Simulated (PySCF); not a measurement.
Gas-phase reaction: Cl2 + O2 → 2 ClO

Energies from PySCF (xtb for GFN2), thermal terms from the rigid-rotor harmonic-oscillator model, ideal gas at 1 bar. The comparison is the NASA 1993 polynomial table, which mixes measured and estimated data. † marks an energy on the PBE0/def2-TZVP geometry and frequencies; other levels use their own. Open shells (unrestricted): O2 (multiplicity 3), ClO (multiplicity 2, electronic degeneracy 4); the rest are closed-shell singlets. GFN2 has no spin-polarisation term. Spin-orbit splitting is ignored; it lowers the true energy and changes the entropy of ClO. The harmonic model lacks anharmonicity and excited electronic states, which grow with temperature; levels with a mode under 35 cm⁻¹ are left out. The table's entry may be an old estimate for ClO (not checked at source).

log10 K (1 bar standard state):

```csv
T (K),table,GFN2-xTB,PBE/def2-SVP,PBE/def2-TZVP†,PBE0/def2-QZVP†
500,-19.8,-8.0,-24.2,-19.1,-19.9
600,-16.3,-6.4,-19.9,-15.7,-16.4
1000,-9.2,-3.3,-11.4,-8.9,-9.3
1600,-5.2,-1.6,-6.6,-5.0,-5.2
1800,-4.5,-1.3,-5.7,-4.3,-4.5
```
Ten kJ in ΔG° is worth 1.04 decades in K at 500 K and 0.29 at 1800 K.
